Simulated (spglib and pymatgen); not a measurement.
```cif
data_Gd3Se6Tl3
_chemical_formula_sum 'Gd3 Tl3 Se6'
_space_group_name_H-M_alt 'R-3m :H'
_space_group_IT_number 166
_space_group_name_Hall '-R 3 2"'
_cell_length_a 4.21556
_cell_length_b 4.21556
_cell_length_c 23.17586
_cell_angle_alpha 90.000
_cell_angle_beta 90.000
_cell_angle_gamma 120.000
loop_
_atom_site_label
_atom_site_type_symbol
_atom_site_symmetry_multiplicity
_atom_site_Wyckoff_symbol
_atom_site_fract_x
_atom_site_fract_y
_atom_site_fract_z
_atom_site_occupancy
Gd1 Gd 3 b 0.00000 0.00000 0.50000 1
Tl1 Tl 3 a 0.00000 0.00000 0.00000 1
Se1 Se 6 c 0.00000 0.00000 0.23532 1
```

**Question.** What layers does a cut along (110) meet, and what is the surface unit cell?

**Answer.** Surface mesh 7.302 Å × 8.100 Å, angle 107.5°, area 56.41 Å². The stacking repeats (up to a lateral shift) every 2.108 Å. Layers (atoms within 0.1 Å grouped), per mesh:

| layer | height (Å) | atoms | formal charge | gap to next (Å) |
|---|---|---|---|---|
| 1 | 0.00 | Gd Se2 Tl | 0 | 2.11 |

With formal charges Gd +3, Tl +1, Se -2: every layer is neutral, Tasker type I (non-polar).

The structure is the DFT-relaxed one (GGA, GGA+U or r2SCAN) of Materials Project entry mp-569393. Worked out with spglib and pymatgen to 0.01 Å.
